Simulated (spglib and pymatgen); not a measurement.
# SmCuO2: one structure

A powder of SmCuO2 is trigonal.

Simulated powder pattern, Cu Kα, λ = 1.54184 Å (kinematic, ideal powder, no thermal factors, no anomalous dispersion; the 18 strongest lines at most, above 1 %, up to 2θ = 90°):

| 2θ (°) | I/Imax (%) |
|---|---|
| 15.62 | 27 |
| 28.61 | 5.9 |
| 30.05 | 100 |
| 31.54 | 22 |
| 35.28 | 45 |
| 38.79 | 12 |
| 49.76 | 29 |
| 51.73 | 23 |
| 52.48 | 7.1 |
| 59.23 | 14 |
| 60.11 | 21 |
| 61.85 | 14 |
| 62.46 | 8.8 |
| 74.61 | 7.3 |
| 80.93 | 11 |
| 83.24 | 5.9 |
| 83.78 | 7.9 |
| 86.84 | 8.6 |

Problem. Assign Miller indices and find the cell.

Solution. Centring R, a = 3.665 Å, b = 3.665 Å, c = 17.021 Å, α = 90.00°, β = 90.00°, γ = 120.00°. Lines: 15.62° (0003), 28.61° (1 0 -1 1), 30.05° (0 1 -1 2), 31.54° (0006), 35.28° (1 0 -1 4), 38.79° (0 1 -1 5), 49.76° (1 1 -2 0), 51.73° (0 1 -1 8), 52.48° (1 1 -2 3), 59.23° (2 0 -2 2), 60.11° (1 1 -2 6), 61.85° (1 0 -1 10), 62.46° (0 2 -2 4), 74.61° (2 0 -2 8), 80.93° (1 2 -3 2), 83.24° (0 2 -2 10), 83.78° (2 1 -3 4), 86.84° (1 1 -2 12). The structure behind the pattern has space group R-3m, hexagonal axes (No. 166); the lines alone need not fix it.

The structure is the DFT-relaxed one (GGA, GGA+U or r2SCAN) of Materials Project entry mp-13695. (spglib and pymatgen; tolerance 0.01 Å.)
